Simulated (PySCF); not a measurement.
Gas-phase reaction: GeH3F + GeHF3 ⇌ 2 GeH2F2

Energies from PySCF (xtb for GFN2), thermal terms from the rigid-rotor harmonic-oscillator model, ideal gas at 1 bar. † marks an energy on the PBE0/def2-TZVP geometry and frequencies; other levels use their own. MP2 and CCSD(T) freeze the core. 6-31G* has spherical d functions here. All species are closed-shell singlets. B3LYP is the form with VWN-RPA correlation. Ge: all electrons, no relativistic terms. GeHF3, GeH2F2: computed as isolated molecules; such fragments, hydroxides, amides, oligomers or adducts are transient or little studied in the gas. MP2 isn't extrapolated to the basis-set limit; its ΔH°(298 K) is 0.8 kJ in def2-SVP and 0.8 kJ in def2-TZVPP. CCSD(T) isn't extrapolated to the basis-set limit; its ΔH°(298 K) is 0.5 kJ in def2-SVP and 1.4 kJ in def2-TZVPP. The harmonic model lacks anharmonicity and excited electronic states, which grow with temperature; levels with a mode under 35 cm⁻¹ are left out.

```tsv
level	ΔE electronic, kJ	ΔH°(298 K), kJ	ΔS°(298 K), J/K	ΔG°(1400 K), kJ
B3LYP/def2-TZVP†	-4	-3	8	-13
CCSD(T)/def2-SVP†	0	1	8	-10
GFN2-xTB	-32	-33	7	-44
HF/6-31G*	-1	0	8	-11
HF/def2-TZVP†	-1	-1	8	-11
M06-2X/def2-TZVP†	-2	-2	8	-12
MP2/def2-SVP†	0	1	8	-10
PBE/def2-SVP	-3	-2	7	-12
PBE/def2-TZVP†	-3	-2	8	-13
PBE0/def2-QZVP†	-2	-1	8	-12
PBE0/def2-SVP†	-3	-2	8	-13
```
ΔH° is lowest at GFN2-xTB and highest at MP2/def2-SVP†. No reference value is set beside these.
